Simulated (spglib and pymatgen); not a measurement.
## TiGeRh structure problem

```yaml
crystal:
  lattice:
    - [-3.56890, 5.68837, 3.31102]
    - [3.56890, -5.68837, 3.31102]
    - [3.56890, 5.68837, -3.31102]
  atoms:
    - { symbol: Ti, position: [0.75716, 0.23492, 0.02224] }
    - { symbol: Ti, position: [0.21268, 0.73492, 0.97776] }
    - { symbol: Ti, position: [0.33570, 0.08480, 0.75090] }
    - { symbol: Ti, position: [0.33390, 0.58480, 0.24910] }
    - { symbol: Ti, position: [0.14446, 0.20104, 0.44342] }
    - { symbol: Ti, position: [0.75762, 0.70104, 0.55658] }
    - { symbol: Ge, position: [0.71291, 0.99939, 0.21352] }
    - { symbol: Ge, position: [0.78587, 0.49939, 0.78648] }
    - { symbol: Ge, position: [0.42064, 0.25875, 0.17413] }
    - { symbol: Ge, position: [0.08462, 0.24651, 0.82587] }
    - { symbol: Ge, position: [0.42064, 0.74651, 0.66189] }
    - { symbol: Ge, position: [0.08462, 0.75875, 0.33811] }
    - { symbol: Rh, position: [0.01199, 0.01199, 0.00000] }
    - { symbol: Rh, position: [0.01199, 0.51199, 0.50000] }
    - { symbol: Rh, position: [0.49477, 0.16462, 0.41727] }
    - { symbol: Rh, position: [0.74735, 0.07750, 0.58273] }
    - { symbol: Rh, position: [0.49477, 0.57750, 0.83015] }
    - { symbol: Rh, position: [0.74735, 0.66462, 0.16985] }
```

**Question.** Compute the reciprocal basis b1, b2, b3 (a_i·b_j = 2π δ_ij).

**Answer.** rows in 1/Å:
```
0.0000  0.5523  0.9488
0.8803  0.0000  0.9488
0.8803  0.5523  0.0000
```

Zone volume 0.9226 Å⁻³.

**Question.** How many irreducible k-points remain of a Γ-centred 10×10×10 mesh, with time reversal?

**Answer.** 171 of 1000.

**Question.** Give a standard band path and its points in this reciprocal basis.

**Answer.** Several could match; the one computed here: the path of Hinuma et al. (seekpath, lattice type oI3): Γ–X, X–F_0, Σ_0–Γ, Γ–Λ_0, G_0–X, Γ–R, R–W, W–S, S–Γ, Γ–T, T–W.

| point | k1 | k2 | k3 |
|---|---|---|---|
| Γ | 0.0000 | 0.0000 | 0.0000 |
| X | 0.5000 | -0.5000 | 0.5000 |
| F_0 | 0.3484 | -0.3484 | 0.6516 |
| Σ_0 | -0.3484 | 0.3484 | 0.3484 |
| Λ_0 | 0.3347 | 0.3347 | -0.3347 |
| G_0 | 0.6653 | -0.3347 | 0.3347 |
| R | 0.0000 | 0.5000 | 0.0000 |
| W | 0.2500 | 0.2500 | 0.2500 |
| S | 0.5000 | 0.0000 | 0.0000 |
| T | 0.0000 | 0.0000 | 0.5000 |

The structure is the DFT-relaxed one (GGA, GGA+U or r2SCAN) of Materials Project entry mp-1208205. Analysis: spglib and pymatgen, 0.01 Å.
